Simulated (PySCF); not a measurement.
Br4Ge (SMILES [Br][Ge]([Br])([Br])[Br]), singlet, geometry from GFN2-xTB; PySCF with TPSS/pcseg-1.

Input for PySCF:
```python
from pyscf import gto, scf, dft

mol = gto.Mole()
mol.atom = '''
    Br    2.02535694   -0.86834349    0.82053862
    Ge    0.00000000    0.00000000   -0.00000000
    Br   -1.12672042   -1.66192741   -1.22387628
    Br   -1.34295025    0.69271028    1.80166919
    Br    0.44431373    1.83756062   -1.39833153
'''
mol.basis = 'pcseg-1'
mol.verbose = 5
mol.build()

mf = dft.RKS(mol)
mf.xc = 'tpss'
mf.kernel()
```

Problem. Predict the main parts of the log of this PySCF run.

Solution. 
```
PySCF version 2.14.0

[INPUT] verbose = 5
[INPUT] max_memory = 4000
[INPUT] num. atoms = 5
[INPUT] num. electrons = 172
[INPUT] charge = 0
[INPUT] spin (= nelec alpha-beta = 2S) = 0
[INPUT] symmetry False subgroup None
[INPUT] Mole.unit = angstrom
[INPUT] Symbol           X                Y                Z      unit          X                Y                Z       unit  Magmom
[...]
[INPUT] ---------------- BASIS SET ----------------
[INPUT] l, kappa, [nprim/nctr], expnt,             c_1 c_2 ...
[INPUT] Ge
[...]
                                14125.5           0.0141318    0    0    0    0
                                3214.44           0.0701834    0    0    0    0
                                907.847           0.244818    0    0    0    0
                                295.691            0.5    0    0    0    0
                                102.034           0.394247    0    0    0    0
                                195.7                0 -0.0801662    0    0    0
                                23.5078              0  0.5    0    0    0
                                10.5672              0 0.375307    0    0    0
                                3.70706              0 0.0426829    0    0    0
                                2.81835              0    0  0.5    0    0
                                1.14082              0    0 0.248819    0    0
                                0.231053             0    0    0    1    0
                                0.0828034            0    0    0    0    1
[...]
                                568.546           0.024665    0    0    0
                                183.041           0.114443    0    0    0
                                68.3859           0.327843    0    0    0
                                27.6206            0.5    0    0    0
                                11.1188           0.274897    0    0    0
                                7.09479              0 0.290052    0    0
                                2.91066              0  0.5    0    0
                                1.1806               0 0.26929    0    0
                                0.323882             0    0    1    0
                                0.0876833            0    0    0    1
[...]
                                34.2013           0.0926753    0
                                12.2589           0.295974    0
                                4.72959           0.502164    0
                                1.7558             0.5    0
                                0.584499          0.252619    0
                                0.194                0    1
[INPUT] Br
[...]
                                17032.3           0.0140321    0    0    0    0
                                3875.89           0.06974    0    0    0    0
                                1094.78           0.243825    0    0    0    0
                                356.841            0.5    0    0    0    0
                                123.317           0.397752    0    0    0    0
                                235.689              0 -0.0793206    0    0    0
                                28.4876              0  0.5    0    0    0
                                12.879               0 0.367555    0    0    0
                                4.41844              0 0.0448874    0    0    0
                                3.50439              0    0  0.5    0    0
                                1.46525              0    0 0.21969    0    0
                                0.379819             0    0    0    1    0
                                0.138413             0    0    0    0    1
[...]
                                706.766           0.0236047    0    0    0
                                227.783           0.110651    0    0    0
                                85.2764           0.321818    0    0    0
                                34.5964            0.5    0    0    0
                                14.0102           0.282092    0    0    0
                                8.91769              0 0.288898    0    0
                                3.73358              0  0.5    0    0
                                1.57401              0 0.245944    0    0
                                0.550724             0    0    1    0
                                0.154474             0    0    0    1
[...]
                                49.4419           0.0780716    0
                                18.0878           0.264128    0
                                7.19405           0.485386    0
                                2.8202             0.5    0
                                1.0187            0.22722    0
                                0.337                0    1

nuclear repulsion = 2021.08597656913
number of shells = 15
number of NR pGTOs = 410
number of NR cGTOs = 135
basis = pcseg-1
ecp = {}

******** <class 'pyscf.dft.rks.RKS'> ********
method = RKS
initial guess = minao
damping factor = 0
level_shift factor = 0
DIIS = <class 'pyscf.scf.diis.CDIIS'>
diis_start_cycle = 1
diis_space = 8
diis_damp = 0
SCF conv_tol = 1e-09
SCF conv_tol_grad = None
SCF max_cycles = 50
direct_scf = True
direct_scf_tol = 1e-13
XC library pyscf.dft.libxc version 7.1.2
    S. Lehtola, C. Steigemann, M. J. T. Oliveira, and M. A. L. Marques,  SoftwareX 7, 1–5 (2018)
XC functionals = tpss
    J. Tao, J. P. Perdew, V. N. Staroverov, and G. E. Scuseria,  Phys. Rev. Lett. 91, 146401 (2003)
    J. P. Perdew, J. Tao, V. N. Staroverov, and G. E. Scuseria,  J. Chem. Phys. 120, 6898 (2004)
    J. Tao, J. P. Perdew, V. N. Staroverov, and G. E. Scuseria,  Phys. Rev. Lett. 91, 146401 (2003)
    J. P. Perdew, J. Tao, V. N. Staroverov, and G. E. Scuseria,  J. Chem. Phys. 120, 6898 (2004)
radial grids:
    Treutler-Ahlrichs [JCP 102, 346 (1995); DOI:10.1063/1.469408] (M4) radial grids

becke partition: Becke, JCP 88, 2547 (1988); DOI:10.1063/1.454033
pruning grids: <function nwchem_prune>
[...]
 -5.21467282e-02 -5.21456899e-02  1.54042914e-01  1.65539354e-01
  1.65545708e-01  2.04896043e-01  2.04896221e-01  2.04900419e-01
  3.03679205e-01  3.03679987e-01  3.03685162e-01  3.87246532e-01
  3.87247929e-01  3.87251350e-01  4.04226204e-01  4.04227993e-01
  4.04230796e-01  4.04419902e-01  4.04421687e-01  4.11943373e-01
  4.11944505e-01  4.11945834e-01  4.57079266e-01  4.57084294e-01
  4.57085932e-01  4.71072244e-01  4.92538164e-01  4.92538908e-01
  4.92540999e-01  5.28037359e-01  5.48543942e-01  5.48545566e-01
  6.54944376e-01  6.54949024e-01  6.54953068e-01  6.84062919e-01
  6.84066298e-01  6.84070861e-01  7.51092210e-01  7.51101963e-01
  7.80746814e-01  7.80749431e-01  7.80749969e-01  1.00735180e+00
  1.00735390e+00  1.00735886e+00  1.02418967e+00]
nelec by numeric integration = 171.99998974757904
E1 = -21256.259957985796  E2 = 6863.190330306312  Ecoul = 7307.070668101644  Exc = -443.88033779533225
cycle= 7 E= -12371.9836511104  delta_E= -2.31e-08  |g|= 1.6e-05  |ddm|= 0.000601
[...]
  mo_energy =
[-4.81631521e+02 -4.81631504e+02 -4.81631502e+02 -4.81631497e+02
 -3.97719966e+02 -6.18939793e+01 -6.18939777e+01 -6.18939757e+01
 -6.18939704e+01 -5.57668625e+01 -5.57668610e+01 -5.57668589e+01
 -5.57668533e+01 -5.57635068e+01 -5.57635064e+01 -5.57635048e+01
 -5.57635037e+01 -5.57635019e+01 -5.57635013e+01 -5.57634962e+01
 -5.57634961e+01 -4.93380141e+01 -4.39043729e+01 -4.39043727e+01
 -4.39043726e+01 -8.48347583e+00 -8.48347050e+00 -8.48346902e+00
 -8.48346622e+00 -6.35427486e+00 -6.35427188e+00 -6.35426920e+00
 -6.35426725e+00 -6.34215827e+00 -6.34215399e+00 -6.34214795e+00
 -6.34214720e+00 -6.34214685e+00 -6.34214556e+00 -6.34214465e+00
 -6.34213975e+00 -6.13458781e+00 -4.34269544e+00 -4.34269412e+00
 -4.34269299e+00 -2.52238595e+00 -2.52237500e+00 -2.52235312e+00
 -2.52233216e+00 -2.51920716e+00 -2.51918697e+00 -2.51918095e+00
 -2.51916945e+00 -2.51916066e+00 -2.51915896e+00 -2.51915168e+00
 -2.51914457e+00 -2.51016658e+00 -2.51016239e+00 -2.51015817e+00
 -2.51015569e+00 -2.51015316e+00 -2.51015241e+00 -2.51014558e+00
 -2.51014354e+00 -1.21867453e+00 -1.21866423e+00 -1.21866298e+00
 -1.21727755e+00 -1.21726964e+00 -7.68054207e-01 -7.34517086e-01
 -7.34515677e-01 -7.34515303e-01 -5.18105523e-01 -3.79867877e-01
 -3.79866799e-01 -3.79865840e-01 -3.05333089e-01 -3.05332067e-01
 -2.99470027e-01 -2.99469260e-01 -2.99468712e-01 -2.82470676e-01
 -2.82469640e-01 -2.82467658e-01 -1.61587782e-01 -5.21503596e-02
 -5.21491558e-02 -5.21481887e-02  1.54042154e-01  1.65537136e-01
  1.65543491e-01  2.04894195e-01  2.04894378e-01  2.04898817e-01
  3.03677574e-01  3.03678522e-01  3.03683472e-01  3.87245223e-01
  3.87246286e-01  3.87250284e-01  4.04225085e-01  4.04227091e-01
  4.04229652e-01  4.04418972e-01  4.04420756e-01  4.11942150e-01
  4.11943562e-01  4.11945219e-01  4.57077699e-01  4.57082748e-01
  4.57084048e-01  4.71070731e-01  4.92537116e-01  4.92537886e-01
  4.92539949e-01  5.28036023e-01  5.48543034e-01  5.48544657e-01
  6.54943537e-01  6.54947725e-01  6.54951800e-01  6.84061401e-01
  6.84064568e-01  6.84068739e-01  7.51090247e-01  7.51100000e-01
  7.80745653e-01  7.80748169e-01  7.80748692e-01  1.00735025e+00
  1.00735204e+00  1.00735701e+00  1.02418830e+00]
nelec by numeric integration = 171.9999897475796
E1 = -21256.260238249055  E2 = 6863.190610569453  Ecoul = 7307.070951095007  Exc = -443.8803405255543
cycle= 8 E= -12371.9836511105  delta_E= -1.16e-10  |g|= 4.84e-06  |ddm|= 3.53e-05
[...]
  mo_energy =
[-4.81631521e+02 -4.81631504e+02 -4.81631500e+02 -4.81631498e+02
 -3.97719967e+02 -6.18939808e+01 -6.18939753e+01 -6.18939747e+01
 -6.18939727e+01 -5.57668641e+01 -5.57668584e+01 -5.57668578e+01
 -5.57668556e+01 -5.57635075e+01 -5.57635075e+01 -5.57635030e+01
 -5.57635021e+01 -5.57635016e+01 -5.57635005e+01 -5.57634979e+01
 -5.57634977e+01 -4.93380149e+01 -4.39043737e+01 -4.39043735e+01
 -4.39043734e+01 -8.48347333e+00 -8.48347234e+00 -8.48346854e+00
 -8.48346818e+00 -6.35427767e+00 -6.35427121e+00 -6.35426940e+00
 -6.35426572e+00 -6.34215485e+00 -6.34215072e+00 -6.34215056e+00
 -6.34214897e+00 -6.34214834e+00 -6.34214654e+00 -6.34214399e+00
 -6.34214188e+00 -6.13458804e+00 -4.34269565e+00 -4.34269434e+00
 -4.34269323e+00 -2.52238862e+00 -2.52237444e+00 -2.52235514e+00
 -2.52232879e+00 -2.51920431e+00 -2.51918845e+00 -2.51917831e+00
 -2.51916982e+00 -2.51916213e+00 -2.51915962e+00 -2.51915351e+00
 -2.51914583e+00 -2.51016514e+00 -2.51016319e+00 -2.51015789e+00
 -2.51015742e+00 -2.51015583e+00 -2.51015181e+00 -2.51014572e+00
 -2.51014212e+00 -1.21867472e+00 -1.21866441e+00 -1.21866317e+00
 -1.21727774e+00 -1.21726983e+00 -7.68054351e-01 -7.34518464e-01
 -7.34516067e-01 -7.34514036e-01 -5.18105505e-01 -3.79868553e-01
 -3.79866270e-01 -3.79865840e-01 -3.05333234e-01 -3.05332212e-01
 -2.99470150e-01 -2.99469362e-01 -2.99468901e-01 -2.82470846e-01
 -2.82469395e-01 -2.82468194e-01 -1.61587845e-01 -5.21502507e-02
 -5.21492607e-02 -5.21481663e-02  1.54042172e-01  1.65537112e-01
  1.65543467e-01  2.04894269e-01  2.04894586e-01  2.04898544e-01
  3.03677583e-01  3.03678254e-01  3.03683597e-01  3.87245057e-01
  3.87246696e-01  3.87249721e-01  4.04225077e-01  4.04226715e-01
  4.04229687e-01  4.04418829e-01  4.04420616e-01  4.11942507e-01
  4.11943437e-01  4.11944564e-01  4.57077455e-01  4.57082459e-01
  4.57084361e-01  4.71070674e-01  4.92537024e-01  4.92537762e-01
  4.92539870e-01  5.28036023e-01  5.48542908e-01  5.48544531e-01
  6.54942907e-01  6.54947882e-01  6.54951917e-01  6.84060883e-01
  6.84064415e-01  6.84069253e-01  7.51090205e-01  7.51099958e-01
  7.80745490e-01  7.80748180e-01  7.80748731e-01  1.00734981e+00
  1.00735215e+00  1.00735710e+00  1.02418822e+00]
nelec by numeric integration = 171.99998974757978
E1 = -21256.26027372588  E2 = 6863.1906460462715  Ecoul = 7307.070988080639  Exc = -443.88034203436763
Extra cycle  E= -12371.9836511105  delta_E= -7.28e-12  |g|= 8.4e-06  |ddm|= 2.59e-05
converged SCF energy = -12371.9836511105
```
